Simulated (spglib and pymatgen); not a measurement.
```cif
data_DyK2O8RbV2
_chemical_formula_sum 'K2 Rb1 Dy1 V2 O8'
_space_group_name_H-M_alt 'P-3m1'
_space_group_IT_number 164
_space_group_name_Hall '-P 3 2"'
_cell_length_a 6.02524
_cell_length_b 6.02524
_cell_length_c 7.85241
_cell_angle_alpha 90.000
_cell_angle_beta 90.000
_cell_angle_gamma 120.000
loop_
_atom_site_label
_atom_site_type_symbol
_atom_site_symmetry_multiplicity
_atom_site_Wyckoff_symbol
_atom_site_fract_x
_atom_site_fract_y
_atom_site_fract_z
_atom_site_occupancy
K1 K 2 d 0.66667 0.33333 0.29804 1
Rb1 Rb 1 a 0.00000 0.00000 0.00000 1
Dy1 Dy 1 b 0.00000 0.00000 0.50000 1
V1 V 2 d 0.33333 0.66667 0.25274 1
O1 O 2 d 0.33333 0.66667 0.03863 1
O2 O 6 i 0.17421 0.34842 0.32923 1
```

Problem. How many optical modes are there at Γ, of which symmetry, and which show in IR and Raman spectra?

Solution. Point group -3m, 14 atoms in the primitive cell, 42 modes. Γ = 5A1g + A2g + 6Eg + A1u + 7A2u + 8Eu. Acoustic: A2u + Eu. IR active: 6A2u + 7Eu. Raman active: 5A1g + 6Eg. Silent: A2g + A1u. (Labels as in phonopy's character tables, standard setting.)

The structure is the DFT-relaxed one (GGA, GGA+U or r2SCAN) of Materials Project entry mp-1211702. (spglib and pymatgen; tolerance 0.01 Å.)
